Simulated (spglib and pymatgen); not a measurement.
**Sm: a form to analyse**

Sm: hexagonal, a = 3.6497 Å, b = 3.6497 Å, c = 11.7209 Å, α = 90.00°, β = 90.00°, γ = 120.00°.

**Question.** Give the spacings of the planes (110) and (013) and the angle between them.

**Answer.** d(110) = 1.825 Å, d(013) = 2.457 Å, angle between normals 47.7°; both lie in the zone [3 -3 1].

**Question.** Give the spacings of the planes (331) and (2 3 -1) and the angle between them.

**Answer.** d(331) = 0.607 Å, d(2 3 -1) = 0.724 Å, angle between normals 9.3°; both lie in the zone [-6 5 3].

**Question.** Give the spacings of the planes (221) and (-1 1 2) and the angle between them.

**Answer.** d(221) = 0.910 Å, d(-1 1 2) = 2.782 Å, angle between normals 87.9°; both lie in the zone [3 -5 4].

Structure: Materials Project mp-69, relaxed with DFT. By spglib and pymatgen, symprec 0.01 Å.
